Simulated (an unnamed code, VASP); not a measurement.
# SnTe2 (1T-SnTe2 bilayer, AA) in two plane-wave programs, part 2 of 2

One calculation is typed for both programs; each brings its own data sets. How far apart do they land? Of the first pair: The structure shown is the start of the unnamed-code relaxation below; VASP solves that cell, so the two are compared at the walk's first step.

VASP 6.6.1 and the unnamed code.

So far: The structure; the unnamed code: relaxation, LDA; VASP: single point, LDA, start cell, pair 1.

**3. VASP: single point, LDA, start cell, pair 1 (continued)**

Level of this step: LDA; plane waves and PAW (Te, Sn_d) (VASP).

Numbers of over 12 decimals in the logs are rounded to 6 here.

From OUTCAR (step 3):

```text
ion  position               nearest neighbor table
   1  0.667  0.333  0.406-   5 2.65   5 2.65   5 2.65
   2  0.333  0.667  0.467-   5 2.65   5 2.65   5 2.65
   3  0.667  0.333  0.533-   6 2.65   6 2.65   6 2.65
   4  0.333  0.667  0.594-   6 2.65   6 2.65   6 2.65
   5  0.000  0.000  0.436-   1 2.65   2 2.65   2 2.65   1 2.65   2 2.65   1 2.65
   6  0.000  0.000  0.564-   3 2.65   4 2.65   4 2.65   3 2.65   4 2.65   3 2.65

  LATTYP: Found a hexagonal cell.
 ALAT       =     3.7845530000
 C/A-ratio  =    13.1071468678

 Subroutine GETGRP returns: Found 12 space group operations
 (whereof 12 operations were pure point group operations)

The static configuration has the point symmetry D_3d.

 Found     19 irreducible k-points:

   k-points           NKPTS =     19   k-points in BZ     NKDIM =     19   number of bands    NBANDS=     32

   dimension x,y,z NGX =    28 NGY =   28 NGZ =  324
   dimension x,y,z NGXF=    56 NGYF=   56 NGZF=  648

   ENCUT  =  400.0 eV  29.40 Ry    5.42 a.u.   6.17  6.17 80.89*2*pi/ulx,y,z

   NELECT =      52.0000    total number of electrons

 k-points in reciprocal lattice and weights: Automatic mesh
   0.00000000  0.00000000  0.00000000       0.007
   0.08333333 -0.00000000  0.00000000       0.042
   0.16666667  0.00000000  0.00000000       0.042
   0.25000000  0.00000000  0.00000000       0.042
   0.33333333  0.00000000  0.00000000       0.042
   0.41666667  0.00000000  0.00000000       0.042
   0.50000000  0.00000000  0.00000000       0.021
   0.08333333  0.08333333  0.00000000       0.042
   0.16666667  0.08333333  0.00000000       0.083
[...]
0.33333333  0.25000000  0.00000000       0.083
   0.33333333  0.33333333  0.00000000       0.014

 dipolmoment           0.000000      0.000000      0.000000 electrons x Angstroem

 average (electrostatic) potential at core
       1 -96.6886       2 -96.7002       3 -96.7002       4 -96.6886       5-108.9918
       6-108.9918

 E-fermi :  -1.7846

 k-point     1 :       0.0000    0.0000    0.0000
  band No.  band energies     occupation
    ...
     22      -2.6952      2.00000
     23      -2.0714      1.99356
     24      -2.0714      1.99356
     25      -1.9925      1.96921
     26      -1.9925      1.96921
     27       0.0854      0.00000
     28       0.5134      0.00000
     29       0.7165      0.00000
     30       0.7452      0.00000
     31       1.6009      0.00000
    ...

 k-point     2 :       0.0833   -0.0000    0.0000
  band No.  band energies     occupation
    ...
     22      -2.7078      2.00000
     23      -2.5460      2.00000
     24      -2.4225      1.99999
     25      -1.9034      1.82997
     26      -1.8084      1.23398
     27       0.6016      0.00000
     28       0.6629      0.00000
     29       1.2143      0.00000
     30       1.3098      0.00000
     31       1.8163      0.00000
    ...

 k-point     3 :       0.1667    0.0000    0.0000
  band No.  band energies     occupation
    ...
     21      -3.8746      2.00000
     22      -3.5965      2.00000
     23      -3.4828      2.00000
     24      -2.4841      2.00000
     25      -1.8621      1.65002
     26      -1.7155      0.40145
     27      -0.0234      0.00000
     28       0.2370      0.00000
     29       1.8841      0.00000
     30       2.0752      0.00000
    ...

  Total       24.3212187     24.3212181     27.2173639     -0.0000037      0.0000000      0.0000000
  in kB       63.3305628     63.3305613     70.8719000     -0.0000097      0.0000000      0.0000000
  external PRESSURE =      65.8443414 kB  Pullay stress =       0.0000000 kB

  energy-cutoff  :      400.00
  volume of cell :      615.29
      direct lattice vectors                 reciprocal lattice vectors
     3.784553000  0.000000000  0.000000000     0.264231998  0.152554457  0.000000000
    -1.892277000  3.277519000  0.000000000     0.000000000  0.305108834  0.000000000
     0.000000000  0.000000000 49.604692000     0.000000000  0.000000000  0.020159383

 POSITION                                       TOTAL-FORCE (eV/Angst)
 -----------------------------------------------------------------------------------
      1.89228      1.09251     20.15000        -0.000000     -0.000000     -4.498396
      0.00000      2.18501     23.15235        -0.000000     -0.000000      4.509413
      1.89228      1.09251     26.45235         0.000000      0.000000     -4.509413
      0.00000      2.18501     29.45469        -0.000000      0.000000      4.498396
      0.00000      0.00000     21.65117         0.000000      0.000000     -0.044387
      0.00000      0.00000     27.95352         0.000000     -0.000000      0.044387
 -----------------------------------------------------------------------------------
    total drift:                               -0.000520     -0.000000      0.000000

  FREE ENERGIE OF THE ION-ELECTRON SYSTEM (eV)
  ---------------------------------------------------
  free  energy   TOTEN  =       -20.9972942585 eV

  energy  without entropy=      -20.9795359339  energy(sigma->0) =      -20.98841510

 vacuum level on the upper side and lower side of the slab         3.469         3.469

 total charge
# of ion       s       p       d       tot
------------------------------------------
    1        1.402   2.121   0.056   3.578
    2        1.404   2.115   0.059   3.578
    3        1.404   2.115   0.059   3.578
    4        1.402   2.121   0.056   3.578
    5        1.111   1.406  10.200  12.718
    6        1.111   1.406  10.200  12.718
--------------------------------------------------
tot          7.832  11.284  20.631  39.747

[... 3 further parts left out ...]
```

**4. Side by side**

Known differences besides the potentials themselves: the two LDA forms differ slightly; the unnamed code cuts the interaction across the vacuum, VASP repeats the sheet with a dipole correction (LDIPOL); the data sets hold 92 valence electrons in the unnamed code (on its default PAW (the set named soft_2) files) and 52 in VASP; the cutoff is 420 eV in the unnamed code and 400 eV in VASP; VASP's log shows a relativistic correction to its local exchange, the unnamed code's none. Total energies have different zeros and are not compared.

Forces (eV/Å; atoms numbered as in POSCAR):

| atom | unnamed code x, y, z | VASP x, y, z |
| --- | --- | --- |
| Te1 | 0.000, 0.000, -4.409 | 0.000, 0.000, -4.498 |
| Te2 | 0.000, 0.000, 4.421 | 0.000, 0.000, 4.509 |
| Te3 | 0.000, 0.000, -4.421 | 0.000, 0.000, -4.509 |
| Te4 | 0.000, 0.000, 4.409 | 0.000, 0.000, 4.498 |
| Sn5 | 0.000, 0.000, -0.045 | 0.000, 0.000, -0.044 |
| Sn6 | 0.000, 0.000, 0.045 | 0.000, 0.000, 0.044 |

The forces differ by 42 meV/Å r.m.s., which is 2.0 % of the r.m.s. force of 2.123 eV/Å (both taken over all components). Where the cell holds vacuum, a pressure given here is an average over it and none of the material.

**5. The unnamed code: relaxation, LDA**

This run makes the geometry at which the two programs are then compared.

The structure compared here is the end of the unnamed-code relaxation.

This is the run of step 2 again, met here at its other cell.

**6. VASP: single point, LDA, relaxed cell, pair 2**

The same cell, functional (in two slightly different forms), mesh and smearing now go to VASP, with its own data sets.

Contents of INCAR:

```
SYSTEM = SnTe2
PREC = Accurate
ENCUT = 400
EDIFF = 1E-06
NELM = 120
ISMEAR = -1
SIGMA = 0.05
LREAL = .FALSE.
ALGO = Normal
GGA = CA
NBANDS = 32
LORBIT = 11
LWAVE = .FALSE.
LCHARG = .FALSE.
ISIF = 2
LDIPOL = .TRUE.
IDIPOL = 3
DIPOL = 0.5 0.5 0.5
LVHAR = .TRUE.
LASPH = .TRUE.
GGA_COMPAT = .FALSE.
NELMDL = -8
KPAR = 2
```

Contents of POSCAR:

```
SnTe2
1.0
    4.1158925835      0.0000000000      0.0000000000
   -2.0579462918      3.5644675366      0.0000000000
    0.0000000000      0.0000000000     49.6046922056
Te Sn
4 2
Direct
    0.6666666667      0.3333333333      0.4062686916
    0.3333333333      0.6666666667      0.4773862248
    0.6666666667      0.3333333333      0.5226137752
    0.3333333333      0.6666666667      0.5937313084
    0.0000000000      0.0000000000      0.4406855705
    0.0000000000      0.0000000000      0.5593144295
```

Contents of KPOINTS:

```
Automatic mesh
0
Gamma
12 12 1
0 0 0
```

PAW data sets: Te and Sn_d (LDA family, release 64).

Launch:

```bash
$ mpirun -np 2 vasp_std
```

The log of the run:

```text
[... set-up lines as in an earlier step ...]
 entering main loop
       N       E                     dE             d eps       ncg     rms          rms(c)
DAV:   1     0.336201538697E+03    0.33620E+03   -0.18286E+04  1576   0.101E+03
DAV:   2     0.112302886885E+02   -0.32497E+03   -0.32074E+03  1632   0.242E+02
DAV:   3    -0.230944084399E+02   -0.34325E+02   -0.34093E+02  1456   0.980E+01
DAV:   4    -0.246000301845E+02   -0.15056E+01   -0.15012E+01  1696   0.230E+01
[...]
DAV:  24    -0.244885673478E+02   -0.37250E-05   -0.51057E-08   856   0.621E-04    0.379E-04
DAV:  25    -0.244885691426E+02   -0.17948E-05   -0.28003E-08   848   0.463E-04    0.354E-04
DAV:  26    -0.244885697773E+02   -0.63473E-06   -0.28648E-09   736   0.267E-04
   1 F= -.24488570E+02 E0= -.24473780E+02  d E =-.295801E-01
```

From OUTCAR (step 6):

```text
  Total        0.0883849      0.0883849      0.1020032     -0.0000000      0.0000000      0.0000000
  in kB        0.1945840      0.1945840      0.2245655     -0.0000000      0.0000000      0.0000000
  external PRESSURE =       0.2045778 kB  Pullay stress =       0.0000000 kB

 POSITION                                       TOTAL-FORCE (eV/Angst)
 -----------------------------------------------------------------------------------
      2.05795      1.18816     20.15283        -0.000000      0.000000     -0.025650
     -0.00000      2.37631     23.68060         0.000000     -0.000000      0.002165
      2.05795      1.18816     25.92410        -0.000000      0.000000     -0.002165
     -0.00000      2.37631     29.45186         0.000000     -0.000000      0.025650
      0.00000      0.00000     21.86007         0.000000     -0.000000      0.015810
      0.00000      0.00000     27.74462        -0.000000      0.000000     -0.015810
 -----------------------------------------------------------------------------------
    total drift:                               -0.000000     -0.000000      0.000000

  FREE ENERGIE OF THE ION-ELECTRON SYSTEM (eV)
  ---------------------------------------------------
  free  energy   TOTEN  =       -24.4885697773 eV

  energy  without entropy=      -24.4589896921  energy(sigma->0) =      -24.47377973

[... 1 part as in an earlier step ...]

[... 2 further parts left out ...]
[key lines of the parts left out:]
E-fermi :  -2.1900
```

**7. Differences**

What differs besides the data sets and the points named for the pairs above, as far as they apply: the data sets hold 92 valence electrons in the unnamed code (on its default PAW (the set named soft_2) files) and 52 in VASP. Total energies have different zeros and are not compared.

The largest component of a force difference here is 28 meV/Å. Where the cell holds vacuum, a pressure given here is an average over it and none of the material.

**8. Summary of results**

```
r.m.s. force difference (single point, LDA, start cell, pair 1)   : 2.0 % of the r.m.s. force
r.m.s. force difference (single point, LDA, relaxed cell, pair 2) : 11 meV/Å
```

What this shows: The r.m.s. force difference is 11 meV/Å (single point, LDA, relaxed cell, pair 2), within the 12 meV/Å picked in this series as the mark of a large difference. The data sets hold unlike numbers of valence electrons (92 in the unnamed code and 52 in VASP), so part of the differences may come from the potentials. Such differences can come from data sets, numerical settings and the points named under the comparisons, not from the functional's error against experiment.

[Lines on the potential files, build, host, timing and source positions are cut from VASP's logs without a mark.]

[Logs are printed without paths, hosts, clocks, repeated set-up lines and the standing remarks that a program may print on its own settings, such as how far it seeks lower states.]

[Hosts, paths, dates, database ids (printed as entryN), source tags and the programs' standing remarks are cut or masked in the printed files.]

[VASP runs that did not converge can be left out without a line of their own.]
